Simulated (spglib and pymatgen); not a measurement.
Space group P-62m (No. 189); a = b = 12.820 Å, c = 3.952 Å, α = β = 90.00°, γ = 120.00°

```
atom  site  symmetry       x       y       z
----  ----  --------  ------  ------  ------
Tb      3g       m2m  0.1833  0.1833  0.5000
Tb      2c      -6..  0.3333  0.6667  0.0000
Zr      3f       m2m  0.0000  0.4378  0.0000
Ni      3g       m2m  0.7230  0.7230  0.5000
Ni      6j       m..  0.1827  0.3761  0.0000
Ni      6k       m..  0.1207  0.6391  0.5000
Ni      1a      -62m  0.0000  0.0000  0.0000
As      3f       m2m  0.0000  0.1787  0.0000
As      6k       m..  0.1717  0.4787  0.5000
As      3f       m2m  0.0000  0.6442  0.0000
```

Primitive lattice vectors (Å):
```
12.8202   0.0000   0.0000
-6.4101  11.1026   0.0000
 0.0000   0.0000   3.9523
```

Task: Compute the reciprocal basis b1, b2, b3 (a_i·b_j = 2π δ_ij).

Result: rows in 1/Å:
```
0.4901  0.2830  0.0000
0.0000  0.5659  0.0000
0.0000  0.0000  1.5898
```

Zone volume 0.4409 Å⁻³.

Task: How many irreducible k-points remain of a Γ-centred 2×2×6 mesh, with time reversal?

Result: 8 of 24.

The structure is the DFT-relaxed one (GGA, GGA+U or r2SCAN) of Materials Project entry mp-1201911. (spglib and pymatgen; tolerance 0.01 Å.)
